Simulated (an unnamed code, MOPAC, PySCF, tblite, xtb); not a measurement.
System: H₂Br, doublet: collinear Br-H-H surface. Scanned: Br-H distance and H-H distance.

Computed with: GFN2-xTB, 300 K electronic temperature (tblite); UHF/def2-SVP (PySCF); FCI/cc-pVDZ = full CI/cc-pVDZ, cores with 3d frozen run with the unnamed code; UHF/cc-pVDZ (unnamed code); MP2/cc-pVDZ = MP2 on UHF/cc-pVDZ, cores with 3d frozen run with the unnamed code; CCSD/cc-pVDZ = CCSD on UHF/cc-pVDZ, cores with 3d frozen (unnamed code); CCSD(T)/cc-pVDZ = CCSD(T) on UHF/cc-pVDZ, cores with 3d frozen (unnamed code); CASSCF(9,6)/cc-pVDZ (unnamed code); MRCISD+Q/cc-pVDZ = FIC MRCISD+Q on CASSCF(9,6)/cc-pVDZ, cores with 3d frozen (unnamed code); NEVPT2/cc-pVDZ = SC NEVPT2 on CASSCF(9,6)/cc-pVDZ, cores with 3d frozen (unnamed code); NEVPT4(SD)/cc-pVDZ = FIC NEVPT4(SD) on CASSCF(9,6)/cc-pVDZ, cores with 3d frozen (unnamed code); CCSDT/cc-pVDZ = CCSDT on UHF/cc-pVDZ, cores with 3d frozen run with the unnamed code; CCSDT(Q)/cc-pVDZ = CCSDT(Q) on UHF/cc-pVDZ, cores with 3d frozen (unnamed code); UKS-PBE/cc-pVDZ = unrestricted PBE/cc-pVDZ in the unnamed code; UKS-B3LYP/cc-pVDZ = unrestricted B3LYP/cc-pVDZ in the unnamed code; PM3, unrestricted, heats of formation (MOPAC); AM1, unrestricted, heats of formation (MOPAC); GFN1-xTB (xtb); UKS-B3LYP/6-31G* = unrestricted B3LYP/6-31G*, spherical d (PySCF); UHF/3-21G = unrestricted Hartree-Fock/3-21G (PySCF); UKS-B3LYP/3-21G = unrestricted B3LYP/3-21G in PySCF 2.14.0.

Energies in kJ/mol at chosen points (x: Br-H distance (Å); y: H-H distance (Å)), relative to x = 3.31, y = 0.74:

```tsv
method	(1.94, 1.19)	(1.76, 0.80)	(3.31, 1.34)	(1.64, 0.80)	(1.64, 1.60)	(2.60, 0.74)	(2.95, 1.86)
GFN2-xTB	60.7	40.7	148.4	64.7	110.0	-1.3	294.5
UHF	161.4	73.7	239.9	95.1	130.5	8.6	329.1
FCI/cc-pVDZ	133.3	47.8	207.5	64.6	113.0	5.9	361.8
UHF/cc-pVDZ	160.0	72.6	238.9	94.2	129.6	8.5	320.6
MP2/cc-pVDZ	151.3	48.9	261.5	64.6	105.2	5.9	382.4
CCSD/cc-pVDZ	138.0	50.6	209.1	68.0	118.1	6.1	—
CCSD(T)/cc-pVDZ	134.5	48.3	209.0	65.2	114.0	5.9	—
CASSCF(9,6)/cc-pVDZ	135.2	67.1	184.2	88.8	107.5	7.9	326.4
MRCISD+Q/cc-pVDZ	134.9	49.2	207.8	66.0	114.5	6.1	363.2
NEVPT2/cc-pVDZ	126.7	48.0	198.6	63.9	100.3	6.3	349.4
NEVPT4(SD)/cc-pVDZ	133.2	48.3	206.4	64.9	112.0	6.1	361.3
CCSDT/cc-pVDZ	133.7	48.0	209.0	64.8	113.6	5.9	—
CCSDT(Q)/cc-pVDZ	133.4	47.9	209.0	64.6	113.2	5.9	—
UKS-PBE/cc-pVDZ	73.4	2.8	201.1	15.0	63.5	-0.4	352.2
UKS-B3LYP/cc-pVDZ	99.4	20.5	215.4	35.1	93.0	2.3	370.0
PM3	170.4	-14.4	308.8	-7.1	166.1	-7.2	433.7
AM1	146.7	-12.0	308.3	-4.4	109.7	-3.1	423.0
GFN1-xTB	83.8	1.2	198.2	13.7	94.6	-0.2	368.4
UKS-B3LYP/6-31G*	112.4	27.2	227.3	43.7	107.6	1.1	378.6
UHF/3-21G	163.5	75.2	243.8	102.1	157.9	6.1	319.9
UKS-B3LYP/3-21G	114.5	31.0	228.3	50.8	125.3	1.0	382.9
```

A dash means that the run gave no value there, or that the column was ended at a point which the program doubted or which failed a test of continuity chosen for this set; such a test can also cut sound points.
